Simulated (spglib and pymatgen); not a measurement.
Space group P-1 (No. 2); a = 7.0582 Å, b = 7.8255 Å, c = 8.7123 Å, α = 73.47°, β = 73.82°, γ = 82.12°

| atom | site | symmetry | x | y | z |
|---|---|---|---|---|---|
| Sm | 2i | 1 | 0.2295 | 0.6298 | 0.0075 |
| H | 2i | 1 | 0.3104 | 0.1985 | 0.5724 |
| H | 2i | 1 | 0.8201 | 0.1735 | 0.4301 |
| H | 2i | 1 | 0.1387 | 0.6108 | 0.6339 |
| H | 2i | 1 | 0.6507 | 0.3136 | 0.5184 |
| H | 2i | 1 | 0.1274 | 0.7269 | 0.4397 |
| P | 2i | 1 | 0.3263 | 0.3074 | 0.8401 |
| P | 2i | 1 | 0.1497 | 0.0374 | 0.1344 |
| P | 2i | 1 | 0.3315 | 0.2279 | 0.3078 |
| N | 2i | 1 | 0.1986 | 0.7109 | 0.5316 |
| O | 2i | 1 | 0.4076 | 0.2968 | 0.6631 |
| O | 2i | 1 | 0.5367 | 0.6279 | 0.0810 |
| O | 2i | 1 | 0.1306 | 0.4250 | 0.8705 |
| O | 2i | 1 | 0.2809 | 0.1017 | 0.9472 |
| O | 2i | 1 | 0.9593 | 0.1500 | 0.1589 |
| O | 2i | 1 | 0.1416 | 0.8372 | 0.1713 |
| O | 2i | 1 | 0.2823 | 0.0639 | 0.2472 |
| O | 2i | 1 | 0.5525 | 0.2442 | 0.2518 |
| O | 2i | 1 | 0.2034 | 0.3937 | 0.2523 |
| O | 2i | 1 | 0.2581 | 0.1431 | 0.5001 |

List all atoms of the conventional cell.

40 atoms, in fractional coordinates:

```
atom       x       y       z
----  ------  ------  ------
Sm    0.2295  0.6298  0.0075
Sm    0.7705  0.3702  0.9925
H     0.3104  0.1985  0.5724
H     0.6896  0.8015  0.4276
H     0.1799  0.8265  0.5699
H     0.8201  0.1735  0.4301
H     0.1387  0.6108  0.6339
H     0.8613  0.3892  0.3661
H     0.3493  0.6864  0.4816
H     0.6507  0.3136  0.5184
H     0.1274  0.7269  0.4397
H     0.8726  0.2731  0.5603
P     0.3263  0.3074  0.8401
P     0.6737  0.6926  0.1599
P     0.1497  0.0374  0.1344
P     0.8503  0.9626  0.8656
P     0.3315  0.2279  0.3078
P     0.6685  0.7721  0.6922
N     0.1986  0.7109  0.5316
N     0.8014  0.2891  0.4684
O     0.4076  0.2968  0.6631
O     0.5924  0.7032  0.3369
O     0.4633  0.3721  0.9190
O     0.5367  0.6279  0.0810
O     0.1306  0.4250  0.8705
O     0.8694  0.5750  0.1295
O     0.2809  0.1017  0.9472
O     0.7191  0.8983  0.0528
O     0.0407  0.8500  0.8411
O     0.9593  0.1500  0.1589
O     0.1416  0.8372  0.1713
O     0.8584  0.1628  0.8287
O     0.2823  0.0639  0.2472
O     0.7177  0.9361  0.7528
O     0.4475  0.7558  0.7482
O     0.5525  0.2442  0.2518
O     0.2034  0.3937  0.2523
O     0.7966  0.6063  0.7477
O     0.2581  0.1431  0.5001
O     0.7419  0.8569  0.4999
```

The structure is the DFT-relaxed one (GGA, GGA+U or r2SCAN) of Materials Project entry mp-697974. By spglib and pymatgen, symprec 0.01 Å.
